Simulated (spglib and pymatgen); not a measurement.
Space group I4₁/acd, origin choice 1 (No. 142); a = b = 5.165 Å, c = 24.197 Å, α = β = γ = 90.00°

```
atom  site  symmetry       x       y       z
----  ----  --------  ------  ------  ------
Ca     16d       2..  0.0000  0.0000  0.1758
Mn      8a      -4..  0.0000  0.0000  0.0000
O      16d       2..  0.0000  0.0000  0.0804
O      16f       ..2  0.2072  0.2072  0.2500
```

Primitive lattice vectors (Å):
```
 -2.5827    2.5827   12.0985
  2.5827   -2.5827   12.0985
  2.5827    2.5827  -12.0985
```

Question: Give the reciprocal lattice vectors (with 2π) and the volume of the Brillouin zone.

Answer: rows in 1/Å:
```
0.0000  1.2164  0.2597
1.2164  0.0000  0.2597
1.2164  1.2164  0.0000
```

Zone volume 0.7684 Å⁻³.

Question: Reduce the Γ-centred 10×10×10 Monkhorst–Pack mesh by symmetry and time reversal: how many points are left?

Answer: 102 of 1000.

The structure is the DFT-relaxed one (GGA, GGA+U or r2SCAN) of Materials Project entry mp-19050. Analysis: spglib and pymatgen, 0.01 Å.
